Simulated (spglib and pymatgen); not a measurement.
Total pair distribution g(r) of the ideal crystal, all pairs weighted alike, broadened by a Gaussian of σ = 0.08 Å:

```
r (Å) | g(r)
      1.6 |  0.00
      1.7 |  0.04
      1.8 | #### 0.34
      1.9 | ######### 0.84
      2.0 | ############ 1.17
      2.1 | ########## 0.99
      2.2 | ########### 1.04
      2.3 | ############################## 2.82
      2.4 | ############################ 2.60
      2.5 | ################ 1.49
      2.6 | ################ 1.48
      2.7 | ############### 1.44
      2.8 | ############# 1.25
      2.9 | ########## 0.97
      3.0 | #### 0.39
      3.1 | ######## 0.79
      3.2 | ######### 0.88
      3.3 | ## 0.23
      3.4 | # 0.05
      3.5 | ### 0.32
      3.6 | ######### 0.83
      3.7 | ######### 0.87
      3.8 | ########### 1.05
      3.9 | ############### 1.43
      4.0 | ############### 1.40
      4.1 | ################ 1.54
      4.2 | ############## 1.32
      4.3 | ####### 0.66
      4.4 | ########### 1.02
      4.5 | ################## 1.71
      4.6 | ########## 0.92
      4.7 | #### 0.34
      4.8 | ######## 0.72
      4.9 | ############# 1.18
      5.0 | ################ 1.52
      5.1 | ############### 1.39
      5.2 | ########### 1.06
      5.3 | ######### 0.85
      5.4 | ######## 0.74
      5.5 | ########## 0.94
      5.6 | ######## 0.76
      5.7 | ###### 0.58
      5.8 | ######## 0.74
      5.9 | ############# 1.26
      6.0 | ############# 1.18
```

Q: To which candidate does the pair distribution belong?
(A) MnB4W3, Pmm2 (No. 25), a = 3.0698 Å, b = 3.1409 Å, c = 8.2745 Å, α = β = γ = 90.00°
(B) Co(BW)3, Cmcm (No. 63), a = 3.1682 Å, b = 8.4225 Å, c = 10.7389 Å, α = β = γ = 90.00°
(C) Mn2B4W, Immm (No. 71), a = 3.0224 Å, b = 3.0952 Å, c = 12.8748 Å, α = β = γ = 90.00°

A: B, Co(BW)3, Cmcm (No. 63), a = 3.1682 Å, b = 8.4225 Å, c = 10.7389 Å, α = β = γ = 90.00°

Other candidates: Mn2B4W, DFT-relaxed, Materials Project mp-1077988; MnB4W3, DFT-relaxed, Materials Project mp-1221699.

The structure is the DFT-relaxed one (GGA, GGA+U or r2SCAN) of Materials Project entry mp-27768. Analysis: spglib and pymatgen, 0.01 Å.
